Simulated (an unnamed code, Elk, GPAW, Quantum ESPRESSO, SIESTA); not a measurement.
# One structure in several programs: SnPt (P1, 4 atoms in the cell)

Self-consistent single point, at a second geometry (lattice scaled by 0.98). First geometry:

```
SnPt
1.0
    4.14407     0.00000     0.00000
   -2.07204     3.58887     0.00000
    0.00000     0.00000     5.47558
Sn Pt
2 2
Direct
  0.65688   0.32776   0.74414
  0.33283   0.67882   0.25132
  0.99530   0.98717   0.49710
  0.01498   0.00625   0.00744
```

Shared settings, as the unnamed code writes them: kpoints.mp_grid.grid = 5 5 4; scf.occupations.method = fermi_dirac; scf.occupations.width = 0.1 eV. Potentials and cutoffs stand in the table.

| code | model | ΔF from the first geometry (meV/atom) | pressure (GPa) | largest force (eV/Å) | cutoff |
|---|---|---|---|---|---|
| Quantum ESPRESSO | LDA (PZ), GBRV 1.5 ultrasoft (LDA) pseudopotentials | -2.1 | 4.25 | 1.127 | 40 Ry |
| Elk | LDA (PW92), all-electron FP-LAPW, Elk's shipped species files, default APW+lo basis | -14.1 | – | – | default |
| GPAW | LDA (Perdew-Wang 92), GPAW PAW datasets LDA (gpaw-data 1.0.1) | -6.8 | 3.92 | 1.082 | 600 eV |
| SIESTA | LDA PW92, numerical atomic orbitals TZP, PseudoDojo LDA standard norm-conserving potentials (rewritten from UPF to PSML) | 11.6 | 6.77 | 1.297 | grid 400 Ry |
| unnamed code | LDA (PW92), PAW files made with PBE | -2.1 | 4.68 | 1.120 | default |

For Quantum ESPRESSO (by 0.5 GPa) the energy change implies a higher mean pressure, against the two pressures, than for the other programs: a sign of finite-basis (Pulay) stress.

Size of the force on each atom (eV/Å): Sizes of forces hide their directions.

```tsv
code	Sn1	Sn2	Pt3	Pt4
Quantum ESPRESSO	0.545	0.808	0.949	1.127
GPAW	0.525	0.778	0.912	1.082
SIESTA	0.625	0.937	1.099	1.297
unnamed code	0.539	0.799	0.944	1.120
```

A dash marks a value that a program does not give, or that is left out as unsure.

On the unnamed code's run: spin-orbit coupling is off. Spin polarisation is off.

The spread over the programs that give each value: ΔF from the first geometry within 25.7 meV/atom; pressure within 2.85 GPa; largest force within 0.215 eV/Å.

SIESTA uses small atom-centred bases, whose incompleteness enters pressures, forces and empty levels differently from a plane-wave cutoff. Elk treats all electrons, but the usual bases taken here (sphere radii, linearisation, local orbitals, empty states) were not tested for convergence, so the values are no reference for the others. The unnamed code's pressure is given at a fixed set of plane waves, as the other plane-wave codes print theirs. The same LDA comes in different parametrisations, which differ slightly. In the pressure, SIESTA (by 2.53) lies more than 1 GPa from the median of the plane-wave programs. In the force vectors, SIESTA (by 0.179) lies more than 0.08 eV/Å from the median of the plane-wave programs.

The starting cell comes from a database of computed structures (which also holds hypothetical and non-ambient phases and stackings), without a prior relaxation at this level. Its atoms were displaced at random from the sites of space group no. 194. For this run, on top of that: lattice scaled by 0.98.

Keys are those of the unnamed code.
